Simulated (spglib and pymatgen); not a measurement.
```
CELL_PARAMETERS angstrom
      4.28198     0.00000     0.00000
     -2.14099     3.70830     0.00000
      0.00000     0.00000     6.97997
ATOMIC_POSITIONS crystal
  Lu 0.66667 0.33333 0.73018
  Lu 0.66667 0.33333 0.26153
  Ga 0.00000 0.00000 0.47569
  Ga 0.00000 0.00000 0.04673
  Ga 0.33333 0.66667 0.94715
  Cu 0.33333 0.66667 0.53871
```

### Question
Convert this structure to an XYZ file.

### Answer

```xyz
6
Lattice="4.2820 0.0000 0.0000 -2.1410 3.7083 0.0000 0.0000 0.0000 6.9800" Properties=species:S:1:pos:R:3 pbc="T T T"
Lu     2.1410     1.2361     5.0966
Lu     2.1410     1.2361     1.8255
Ga     0.0000     0.0000     3.3203
Ga     0.0000     0.0000     0.3262
Ga     0.0000     2.4722     6.6111
Cu     0.0000     2.4722     3.7602
```

Coordinates from mp-1222365 of the Materials Project (computed, not measured). Analysis: spglib and pymatgen, 0.01 Å.
